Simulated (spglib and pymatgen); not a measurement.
# Ga(SiNi₃)₂: one structure

This cell was written in a non-standard basis with a shifted origin.

```xyz
36
Lattice="-0.1166 -1.2320 4.7845 -8.2034 20.7172 -0.1700 -3.0152 -0.6778 -5.3526" Properties=species:S:1:pos:R:3 pbc="T T T"
Ga    -7.7579    11.8298    -5.1038
Ga    -5.8580    13.5136     3.0154
Ga    -4.0583     4.7323    -1.6383
Ga    -8.5717    18.3752     1.6321
Ni    -7.1033    15.6396     2.7336
Ni    -8.0395    14.7145    -1.1222
Ni    -8.3145    18.7233    -0.9562
Ni    -5.3179     6.7214    -1.3811
Ni    -2.9790     5.3952     2.3101
Ni    -1.9301     3.2162     3.8535
Ni    -6.6717    12.4828    -1.1602
Ni    -6.0269    14.5145     0.5815
Ni    -3.2289     6.4697     0.0751
Ni    -3.9073     3.8328     0.5533
Ni    -3.4994     1.0493    -4.4647
Ni    -2.9147     1.7940     1.9353
Ni    -7.0015    12.2823     1.3318
Ni    -1.6337    -0.3442     2.0618
Ni    -7.5749    10.8800    -2.9192
Ni    -5.6154    10.2853     0.4042
Ni    -7.3119    16.6651     0.4356
Ni   -10.7621    19.4420    -2.0063
Ni    -4.2851     7.5595     2.2342
Ni    -6.6024     8.8643    -1.5040
Ni   -10.5158    18.3716     0.2347
Ni    -2.5520     1.9403    -0.5560
Ni    -9.3397    17.4119    -3.0226
Ni    -6.2271     8.9916    -4.0012
Si    -5.0368     6.9349    -3.6491
Si    -3.7320     0.7530    -2.1864
Si    -1.7207     3.6561     1.2195
Si    -1.3524    -0.1296    -0.2105
Si    -4.4044     8.5019    -0.2760
Si    -5.5271     9.4990     2.5612
Si    -9.2574    16.6328    -0.8575
Si    -8.2231    14.3405     1.1473
```

Q: Reduce this cell to its standard setting and name the space group.

A: Monoclinic, point group m, Pearson symbol mP36; the primitive cell holds 36 atoms. Sites, in one of the equivalent choices of origin:

Space group Pm (No. 6); a = 4.942 Å, b = 3.712 Å, c = 21.364 Å, α = γ = 90.00°, β = 90.52°

| atom | site | symmetry | x | y | z |
|---|---|---|---|---|---|
| Ga | 1a | m | 0.3016 | 0.0000 | 0.2964 |
| Ga | 1a | m | 0.2954 | 0.0000 | 0.6297 |
| Ga | 1a | m | 0.2952 | 0.0000 | 0.9621 |
| Ga | 1a | m | 0.8014 | 0.0000 | 0.2041 |
| Si | 1a | m | 0.7922 | 0.0000 | 0.5392 |
| Si | 1a | m | 0.7928 | 0.0000 | 0.8711 |
| Si | 1b | m | 0.6946 | 0.5000 | 0.0349 |
| Si | 1b | m | 0.6960 | 0.5000 | 0.3708 |
| Si | 1b | m | 0.6953 | 0.5000 | 0.7032 |
| Si | 1b | m | 0.1949 | 0.5000 | 0.1303 |
| Si | 1b | m | 0.2105 | 0.5000 | 0.4636 |
| Si | 1b | m | 0.2101 | 0.5000 | 0.7958 |
| Ni | 1a | m | 0.4536 | 0.0000 | 0.0705 |
| Ni | 1a | m | 0.4566 | 0.0000 | 0.4059 |
| Ni | 1a | m | 0.4568 | 0.0000 | 0.7381 |
| Ni | 1a | m | 0.9536 | 0.0000 | 0.0938 |
| Ni | 1a | m | 0.9551 | 0.0000 | 0.4336 |
| Ni | 1a | m | 0.9550 | 0.0000 | 0.7647 |
| Ni | 1b | m | 0.5658 | 0.5000 | 0.2620 |
| Ni | 1b | m | 0.5591 | 0.5000 | 0.5947 |
| Ni | 1b | m | 0.5581 | 0.5000 | 0.9264 |
| Ni | 1b | m | 0.0650 | 0.5000 | 0.2383 |
| Ni | 1b | m | 0.0489 | 0.5000 | 0.5679 |
| Ni | 1b | m | 0.0489 | 0.5000 | 0.8999 |
| Ni | 1a | m | 0.3271 | 0.0000 | 0.1840 |
| Ni | 1a | m | 0.3350 | 0.0000 | 0.5193 |
| Ni | 1a | m | 0.3347 | 0.0000 | 0.8512 |
| Ni | 1a | m | 0.8274 | 0.0000 | 0.3172 |
| Ni | 1a | m | 0.8221 | 0.0000 | 0.6477 |
| Ni | 1a | m | 0.8217 | 0.0000 | 0.9792 |
| Ni | 1b | m | 0.6597 | 0.5000 | 0.1416 |
| Ni | 1b | m | 0.6724 | 0.5000 | 0.4795 |
| Ni | 1b | m | 0.6731 | 0.5000 | 0.8114 |
| Ni | 1b | m | 0.1572 | 0.5000 | 0.0230 |
| Ni | 1b | m | 0.1573 | 0.5000 | 0.3584 |
| Ni | 1b | m | 0.1556 | 0.5000 | 0.6904 |

Coordinates from mp-1225418 of the Materials Project (computed, not measured). By spglib and pymatgen, symprec 0.01 Å.
